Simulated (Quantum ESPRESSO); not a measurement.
A self-consistent single point of Ru (P-3m1, 2 atoms in the cell) with Quantum ESPRESSO.

Computed with PBE, SSSP 1.1.2 efficiency (PBE) pseudopotentials (plane waves; Quantum ESPRESSO).

```
CELL_PARAMETERS angstrom
      1.35093    -2.33989     0.00000
      1.35093     2.33989     0.00000
      0.00000     0.00000     4.26716
ATOMIC_POSITIONS crystal
  Ru 0.33333 0.66667 0.26172
  Ru 0.66667 0.33333 0.75000
```

Reference input (self-consistent single point, DFT, PBE, plane waves, SSSP 1.1.2 efficiency (PBE) pseudopotentials): ecutwfc = 60 Ry; occupations = smearing; smearing = fermi-dirac; degauss = 0.0073499 Ry; potentials = {Ru: Ru_ONCV_PBE-1.0.oncvpsp.upf}; K_POINTS = automatic 10 10 6 0 0 0; conv_thr = 1e-11 Ry; mixing_beta = 0.5. This run's input differs from it in these lines:

```diff
@@ -18,3 +18,3 @@
 &electrons
-  conv_thr = 1.0e-11
+  conv_thr = 7.3e-03
   mixing_beta = 0.5
```

Log, with long lists cut:

```
     Self-consistent Calculation

     iteration #  1     ecut=    60.00 Ry     beta= 0.50

     Threshold (ethr) on eigenvalues was too large:
     Diagonalizing with lowered threshold

     total energy              =    -377.07917123 Ry
     estimated scf accuracy    <       0.03810147 Ry

     iteration #  2     ecut=    60.00 Ry     beta= 0.50
     End of self-consistent calculation

     the Fermi energy is    24.1423 ev

!    total energy              =    -377.08636858 Ry
     estimated scf accuracy    <       0.00111431 Ry
     smearing contrib. (-TS)   =      -0.00458595 Ry
     internal energy E=F+TS    =    -377.08178262 Ry

     convergence has been achieved in   2 iterations

     Forces acting on atoms (cartesian axes, Ry/au):

     atom    1 type  1   force =     0.00000000    0.00000000   -0.02195176
     atom    2 type  1   force =     0.00000000    0.00000000    0.02195176

     Total force =     0.031044     Total SCF correction =     0.306667
     SCF correction compared to forces is large: reduce conv_thr to get better values

          total   stress  (Ry/bohr**3)                   (kbar)     P=       53.21
   0.00046485   0.00000000   0.00000000           68.38        0.00        0.00
   0.00000000   0.00046485   0.00000000            0.00       68.38        0.00
   0.00000000   0.00000000   0.00015544            0.00        0.00       22.87

   JOB DONE.
```

The run converged in 2 iterations. Against the reference run the free energy rises by 2.7 meV/atom and the largest force goes from 0.605 to 0.564 eV/Å. The full log also holds: “SCF correction compared to forces is large: reduce conv_thr to get better values”.

The starting cell has typed, rounded lattice constants, without a prior relaxation at this level. Its lattice was rescaled by up to half a per cent. One atom was moved a little off its site on purpose. Spin polarisation is off.
